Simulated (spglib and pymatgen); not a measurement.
## Dy(SiRh)$_{2}$ structure problem

```
Dy(SiRh)2
1.0
   -2.01830     2.01830     4.96974
    2.01830    -2.01830     4.96974
    2.01830     2.01830    -4.96974
Dy Si Rh
1 2 2
Direct
  0.00000   0.00000   0.00000
  0.62197   0.62197   0.00000
  0.37803   0.37803   0.00000
  0.75000   0.25000   0.50000
  0.25000   0.75000   0.50000
```

Problem. Give the reciprocal lattice vectors (with 2π) and the volume of the Brillouin zone.

Solution. rows in 1/Å:
```
0.0000  1.5566  0.6321
1.5566  0.0000  0.6321
1.5566  1.5566  0.0000
```

Zone volume 3.063 Å⁻³.

Problem. Reduce the Γ-centred 8×8×8 Monkhorst–Pack mesh by symmetry and time reversal: how many points are left?

Solution. 59 of 512.

Structure: Materials Project mp-2893, relaxed with DFT. Worked out with spglib and pymatgen to 0.01 Å.
